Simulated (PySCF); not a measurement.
Gas-phase reaction: 5 H + N + 2 AlCl ⇌ AlCl2NH2 + AlH3

Computed with PySCF (xtb for GFN2) and rigid-rotor harmonic-oscillator thermochemistry at 1 bar. † marks an energy on the PBE0/def2-TZVP geometry and frequencies; other levels use their own. Open shells (unrestricted): H (multiplicity 2), N (multiplicity 4); the rest are closed-shell singlets. GFN2 has no spin-polarisation term. AlCl2NH2, AlH3: computed as isolated molecules; such fragments, hydroxides, amides, oligomers or adducts are transient or little studied in the gas.

LDA/def2-TZVP† gives ΔH°(298 K) = -2005 kJ.

Question: What do BLYP/def2-TZVP†, M06-2X/def2-TZVP†, GFN2-xTB give?

Answer: BLYP/def2-TZVP†: -1774 kJ; M06-2X/def2-TZVP†: -1779 kJ; GFN2-xTB: -2606 kJ. For scale, ΔH°(298 K) is -2005 kJ at this level, -1800 kJ at ωB97M-V/def2-TZVP†, and runs from -2606 to -1248 kJ over the 20 levels computed.
